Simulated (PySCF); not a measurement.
Gas-phase reaction: InH + HI → InI + 2 H

Computed with PySCF (xtb for GFN2) and rigid-rotor harmonic-oscillator thermochemistry at 1 bar. † marks an energy on the PBE0/def2-TZVP geometry and frequencies; other levels use their own. CCSD(T) freezes the core. Open shells (unrestricted): H (multiplicity 2); the rest are closed-shell singlets. GFN2 has no spin-polarisation term. B3LYP is the form with VWN-RPA correlation. I, In: scalar-relativistic def2 core potential, no spin-orbit coupling. InH: computed as isolated molecules; such fragments, hydroxides, amides, oligomers or adducts are transient or little studied in the gas. CCSD(T) isn't extrapolated to the basis-set limit.

```
level              ΔH°(298 K), kJ
-----------------  --------------
B3LYP/def2-TZVP†              233
BLYP/def2-TZVP†               230
CCSD(T)/def2-SVP†             216
GFN2-xTB               (withheld)
PBE/def2-TZVP†                208
PBE0/def2-QZVP†        (withheld)
PBE0/def2-SVP†         (withheld)
```

Q: Fill in the missing entries.

A: 
- GFN2-xTB, ΔH°(298 K), kJ: 309
- PBE0/def2-QZVP†, ΔH°(298 K), kJ: 209
- PBE0/def2-SVP†, ΔH°(298 K), kJ: 202
